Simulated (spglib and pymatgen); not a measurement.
BaNd$_{2}$CuO$_{5}$: one structure

A powder of BaNd₂CuO₅ is tetragonal.

Simulated powder pattern, Fe Kα, λ = 1.93735 Å (kinematic, ideal powder, no thermal factors, no anomalous dispersion; the 18 strongest lines at most, above 1 %, up to 2θ = 90°):

| 2θ (°) | I/Imax (%) |
|---|---|
| 18.95 | 12 |
| 30.25 | 17 |
| 37.34 | 22 |
| 38.45 | 40 |
| 38.57 | 100 |
| 42.20 | 58 |
| 47.78 | 23 |
| 53.84 | 20 |
| 54.68 | 41 |
| 62.92 | 19 |
| 68.09 | 11 |
| 69.63 | 19 |
| 72.11 | 12 |
| 73.15 | 11 |
| 75.59 | 14 |
| 78.00 | 13 |
| 79.63 | 8.5 |
| 85.05 | 12 |

Problem. Assign Miller indices and find the cell.

Solution. Centring P, a = b = 6.7658 Å, c = 5.8837 Å, α = β = γ = 90.00°. Lines: 18.95° (001), 30.25° (111), 37.34° (210), 38.45° (002), 38.57° (201), 42.20° (211), 47.78° (220), 53.84° (310), 54.68° (212), 62.92° (222), 68.09° (312), 69.63° (203), 72.11° (213), 73.15° (401), 75.59° (411), 78.00° (331), 79.63° (420), 85.05° (412). The structure behind the pattern has space group P4/mbm (No. 127); the lines alone need not fix it.

The structure is the DFT-relaxed one (GGA, GGA+U or r2SCAN) of Materials Project entry mp-6704. Worked out with spglib and pymatgen to 0.01 Å.
